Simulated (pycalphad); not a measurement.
Computed with pycalphad from the COST 507 light-alloy database (1999), at 1 atm. The data set is of 1999 and partly superseded. Phase fractions are per mole of atoms. Kinetics are ignored, which matters at the lower temperatures.

Problem. Give the equilibrium state of Ti-16.83Ta (wt.%) at 750 K.

Solution. 
```
T = 750.00 K, P = 101325 Pa, N = 1 mol of atoms
G = -30125 J/mol, H = 13278 J/mol, S = 57.87 J/(mol K)  (SER reference)
chemical potentials (J/mol): Ti -29670, Ta -38640
phase             fraction      x(Ti)      x(Ta)
HCP_A3              0.9635     0.9759     0.0241
BCC_A2              0.0365     0.2448     0.7552
```

BCC_A2 is bcc; HCP_A3 is hcp.
